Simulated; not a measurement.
## Bands, cutoff and cost in G0W0 for BaSrYSbO6 (F-43m)

Aim: see how the G0W0 gap of BaSrYSbO6 (F-43m) on PBE moves with empty bands and screening cutoff, and what each rung costs.

Method: G0W0 on PBE, plane waves, PAW; PAW set soft_1.

Report form: the programs' logs are mostly left out.

**1. The starting structure**

Symmetry: F-43m, No. 216, cubic system. The conventional cell has a = 8.465 Å, b = 8.465 Å, c = 8.465 Å, α = 90.00°, β = 90.00°, γ = 90.00°. Ba has 12 O at 2.99 Å nearest. Nearest to Sr lie 12 O at 2.99 Å. Nearest to Y lie 6 O at 2.23 Å. Nearest to Sb lie 6 O at 2.01 Å. Nearest to O lie 1 Sb at 2.01 Å and 1 Y at 2.23 Å and 2 Sr at 2.99 Å and 2 Ba at 2.99 Å. Farther neighbours and most contacts between anions are not listed.

The cell and positions are those that the Materials Project relaxed with its own functionals (PBE, PBE+U or r2SCAN), kept fixed. Spin-orbit coupling is left out unless a step names it.

**2. 136 empty bands, screening to 54 eV**

G0W0 replaces the xc potential by the self-energy, built once from these orbitals. Only a window of levels is corrected, while the sums run over the empty bands that the input names. This step takes PAW set soft_1 files.

Contents of input.yaml:

```yaml
crystal:
  lattice:
    - [0.0, 4.23260211, 4.23260211]
    - [4.23260211, 0.0, 4.23260211]
    - [4.23260211, 4.23260211, 0.0]
  atoms:
    - { symbol: Ba, position: [0.25, 0.25, 0.25] }
    - { symbol: Sr, position: [0.75, 0.75, 0.75] }
    - { symbol: "Y", position: [0.5, 0.5, 0.5] }
    - { symbol: Sb, position: [0.0, 0.0, 0.0] }
    - { symbol: O, position: [0.76308336, 0.23691664, 0.23691664] }
    - { symbol: O, position: [0.23691664, 0.76308336, 0.76308336] }
    - { symbol: O, position: [0.76308336, 0.76308336, 0.23691664] }
    - { symbol: O, position: [0.23691664, 0.23691664, 0.76308336] }
    - { symbol: O, position: [0.23691664, 0.76308336, 0.23691664] }
    - { symbol: O, position: [0.76308336, 0.23691664, 0.76308336] }
kpoints:
  mp_grid: { grid: [4, 4, 4] }
hamiltonian:
  xc: pbe
  pseudopotentials: { kind: paw, paw: { folder: soft_1 } }
scf:
  occupations: { method: fixed }
gw:
  n_empty_bands: 136
  ecut_chi: 54
  qp_bands: [v3, c3]
  qp_kpoints: band_edges
  screening: { model: contour_deformation }
```

On the command line:

```sh
$ dft run input.yaml --threads 2 --pin off --max-ram 92160MiB --backend cuda --events-out ev --progress --plain --runs-dir out --devices 1 --max-vram 13GiB
```

Run time: 13 s. Hardware: 1 × NVIDIA H100 80GB HBM3 (shared by 6 runs) with 2 threads of AMD EPYC 7R13 (Zen 3), shared host; peak memory 1.2 GiB.

This step gave:

- bands summed: 177
- RPA ε∞ on this mesh (eigenvalues): 3.993, 3.993, 3.993
- plane waves in the screening matrix: 137
- q-points in the mesh: 64
- G0W0 gap on the mesh: 5.220 eV
- k of the valence top: 0, 0, 0
- k of the conduction bottom: 0, 0, 0
- starting gap on the mesh: 3.569 eV
- Z at the valence top: 0.7610
- Z at the conduction bottom: 0.8263
- least direct G0W0 gap on the computed points: 5.220 eV

The gap on the mesh goes from 3.57 eV to 5.22 eV, a correction of +1.65 eV. Between the two edge states, bare exchange in place of the xc potential would open the gap by 10.05 eV, and correlation takes back 8.39 eV.

**3. 386 empty bands, screening to 108 eV**

Another rung: the empty bands reach about as high as the screening cutoff, so the two stay in balance.

input.yaml, as its differences from that of step 2:

```diff
@@ -24,4 +24,4 @@
 gw:
-  n_empty_bands: 136
-  ecut_chi: 54
+  n_empty_bands: 386
+  ecut_chi: 108
   qp_bands: [v3, c3]
```

It took 28 s on 1 × NVIDIA H100 80GB HBM3 (shared by 6 runs) with 2 threads; peak memory 1.6 GiB.

This step gave:

| Property | Result |
| --- | --- |
| bands summed | 427 |
| RPA ε∞ on this mesh (eigenvalues) | 3.955, 3.955, 3.955 |
| plane waves in the screening matrix | 387 |
| q-points in the mesh | 64 |
| G0W0 gap on the mesh | 5.208 eV |
| k of the valence top | 0, 0, 0 |
| k of the conduction bottom | 0, 0, 0 |
| starting gap on the mesh | 3.569 eV |
| Z at the valence top | 0.7537 |
| Z at the conduction bottom | 0.8197 |
| least direct G0W0 gap on the computed points | 5.208 eV |

Against the run with 4×4×4 mesh, 136 empty bands, screening to 54 eV, PAW set soft_1 files, the gap moves by −0.012 eV.

**4. 831 empty bands, screening to 180 eV**

input.yaml, as its differences from that of step 3:

```diff
@@ -24,4 +24,4 @@
 gw:
-  n_empty_bands: 386
-  ecut_chi: 108
+  n_empty_bands: 831
+  ecut_chi: 180.0
   qp_bands: [v3, c3]
```

Elapsed: 79 s, on 1 × NVIDIA H100 80GB HBM3 (shared by 6 runs) with 2 threads; peak memory 2.6 GiB; 1.9 min of CPU time.

Numbers from this step:

```
bands summed                                 : 872
RPA ε∞ on this mesh (eigenvalues)            : 3.935, 3.935, 3.935
plane waves in the screening matrix          : 869
G0W0 gap on the mesh                         : 5.252 eV
k of the valence top                         : 0, 0, 0
k of the conduction bottom                   : 0, 0, 0
starting gap on the mesh                     : 3.569 eV
least direct G0W0 gap on the computed points : 5.252 eV
```

Against the run with 4×4×4 mesh, 386 empty bands, screening to 108 eV, PAW set soft_1 files, the gap moves by +0.04 eV.

**5. Changing the k mesh: 2×2×2 mesh, 386 empty bands, screening to 108 eV, PAW set soft_1 files**

Only the mesh changes. It samples the long-range screening, which converges on its own terms. Bands and cutoff differ from the step before, so it is read against an earlier run that matches them.

input.yaml, as its differences from that of step 4:

```diff
@@ -17,3 +17,3 @@
 kpoints:
-  mp_grid: { grid: [4, 4, 4] }
+  mp_grid: { grid: [2, 2, 2] }
 hamiltonian:
@@ -24,4 +24,4 @@
 gw:
-  n_empty_bands: 831
-  ecut_chi: 180.0
+  n_empty_bands: 386
+  ecut_chi: 108
   qp_bands: [v3, c3]
```

Wall time 9.5 s (1 × NVIDIA H100 80GB HBM3 (shared by 6 runs) with 2 threads); peak memory 1.2 GiB.

This step gave:

| Property | Result |
| --- | --- |
| bands summed | 427 |
| RPA ε∞ on this mesh (eigenvalues) | 4.351, 4.351, 4.351 |
| plane waves in the screening matrix | 387 |
| G0W0 gap on the mesh | 5.178 eV |
| k of the valence top | 0, 0, 0 |
| k of the conduction bottom | 0, 0, 0 |
| starting gap on the mesh | 3.552 eV |
| least direct G0W0 gap on the computed points | 5.178 eV |

Against the run with 4×4×4 mesh, 386 empty bands, screening to 108 eV, PAW set soft_1 files, the gap moves by −0.03 eV.

**6. Changing the frequency model: 4×4×4 mesh, 831 empty bands, screening to 180 eV, plasmon pole, PAW set soft_1 files**

A plasmon pole stands in for the full frequency dependence of the screening; this run shows what that costs in accuracy. Bands and cutoff differ from the step before, so it is read against an earlier run that matches them.

input.yaml, as its differences from that of step 5:

```diff
@@ -17,3 +17,3 @@
 kpoints:
-  mp_grid: { grid: [2, 2, 2] }
+  mp_grid: { grid: [4, 4, 4] }
 hamiltonian:
@@ -24,6 +24,6 @@
 gw:
-  n_empty_bands: 386
-  ecut_chi: 108
+  n_empty_bands: 831
+  ecut_chi: 180.0
   qp_bands: [v3, c3]
   qp_kpoints: band_edges
-  screening: { model: contour_deformation }
+  screening: { model: godby_needs }
```

It took 76 s on 1 × NVIDIA H100 80GB HBM3 (shared by 6 runs) with 2 threads; peak memory 5.7 GiB.

This step gave:

* bands summed: 872
* plasmon-pole fit frequency: 27.30 eV
* RPA ε∞ on this mesh (eigenvalues): 3.935, 3.935, 3.935
* plane waves in the screening matrix: 869
* G0W0 gap on the mesh: 5.243 eV
* k of the valence top: 0, 0, 0
* k of the conduction bottom: 0, 0, 0
* starting gap on the mesh: 3.569 eV
* least direct G0W0 gap on the computed points: 5.243 eV

Against the run with 4×4×4 mesh, 831 empty bands, screening to 180 eV, PAW set soft_1 files, the gap moves by −0.009 eV.

**7. Changing the files and raising the bands: 4×4×4 mesh, 1232 empty bands, screening to 234 eV, hard PAW files**

Other atomic data (hard PAW) test the pseudisation: the cutoff goes from 420 to 930 eV and the valence electrons from 82 to 88, which opens shells that were frozen. Bands and screening cutoff change too, so the step is no clean test of the files.

This step: G0W0 on PBE, plane waves, PAW.

input.yaml, as its differences from that of step 6:

```diff
@@ -20,3 +20,3 @@
   xc: pbe
-  pseudopotentials: { kind: paw, paw: { folder: soft_1 } }
+  pseudopotentials: { kind: paw, source: dft }
 scf:
@@ -24,6 +24,6 @@
 gw:
-  n_empty_bands: 831
-  ecut_chi: 180.0
+  n_empty_bands: 1232
+  ecut_chi: 234.0
   qp_bands: [v3, c3]
   qp_kpoints: band_edges
-  screening: { model: godby_needs }
+  screening: { model: contour_deformation }
```

Run time: 2.3 min. Hardware: 1 × NVIDIA H100 80GB HBM3 (shared by 6 runs) with 2 threads; peak memory 5.9 GiB.

Numbers from this step:

| Quantity | Value |
| --- | --- |
| bands summed | 1276 |
| RPA ε∞ on this mesh (eigenvalues) | 3.928, 3.928, 3.928 |
| plane waves in the screening matrix | 1243 |
| G0W0 gap on the mesh | 5.348 eV |
| k of the valence top | 0, 0, 0 |
| k of the conduction bottom | 0, 0, 0 |
| starting gap on the mesh | 3.573 eV |
| least direct G0W0 gap on the computed points | 5.348 eV |

Against the run with 4×4×4 mesh, 831 empty bands, screening to 180 eV, PAW set soft_1 files, the gap moves by +0.10 eV.

**8. Convergence and cost**

Times are wall times on 1 × NVIDIA H100 80GB HBM3 (shared by 6 runs) with 2 threads of AMD EPYC 7R13 (Zen 3), shared host, good to a factor of about two.

```
 mesh           files            frequency  bands summed  cutoff (eV)  start (eV)  G0W0 (eV)     time  host memory (GiB)
4×4×4  PAW set soft_1  contour deformation           177           54       3.569      5.220     13 s                1.2
4×4×4  PAW set soft_1  contour deformation           427          108       3.569      5.208     28 s                1.6
4×4×4  PAW set soft_1  contour deformation           872          180       3.569      5.252     79 s                2.6
2×2×2  PAW set soft_1  contour deformation           427          108       3.552      5.178    9.5 s                1.2
4×4×4  PAW set soft_1         plasmon pole           872          180       3.569      5.243     76 s                5.7
4×4×4        hard PAW  contour deformation          1276          234       3.573      5.348  2.3 min                5.9
```

How the two edges are built up, in eV (the quasiparticle level is the starting level plus Σx plus Σc less Vxc):

```
      run               edge  start      Σx     Σc     Vxc     Z     QP
177 bands        valence top   8.83  -25.91   5.00  -20.52  0.76   8.42
177 bands  conduction bottom  12.39  -12.33  -3.40  -16.98  0.83  13.64
427 bands        valence top   8.83  -25.91   4.74  -20.52  0.75   8.17
427 bands  conduction bottom  12.39  -12.33  -3.66  -16.98  0.82  13.38
872 bands        valence top   8.83  -25.91   4.50  -20.52  0.75   7.93
872 bands  conduction bottom  12.39  -12.33  -3.86  -16.98  0.82  13.18
```

**9. Results**

```yaml
177_bands_54_ev: 5.220 eV
427_bands_108_ev: 5.208 eV
872_bands_180_ev: 5.252 eV
mesh_and_start: 4×4×4, PBE
```

**Reading.** From 177 to 872 bands the gap moves by +0.03 eV while the time grows 6.2-fold. Σc changes by −0.49 eV at the valence top and −0.46 eV at the conduction bottom, so the levels themselves move more than the gap between them. The gap turns back along the series, so no limit is drawn from it. On the 2×2×2 mesh in place of 4×4×4 the gap differs by −0.03 eV, of which −0.02 eV is already in the start. The plasmon-pole model gives −0.01 eV against contour deformation, 1 % of the correction, and saved no time in this program. With hard PAW files and 1276 bands the gap is 5.35 eV. The many-body steps are scalar-relativistic: spin-orbit coupling is not in them.

[Paths, hosts, dates, memory and timing lines, banners, echoed tables and standing remarks are left out of the program output.]

[Logs are printed without paths, hosts, clocks, repeated set-up lines and the standing remarks that a program may print on its own settings, such as how far it seeks lower states.]

[Runs of the session that timed out or met a known fault of the program may be left out.]

[Cells called generated may have been cut or substituted from an entry of the Crystallography Open Database or the Materials Project.]

[Hosts, paths, dates, database ids (printed as entryN), source tags and the programs' standing remarks are cut or masked in the printed files.]
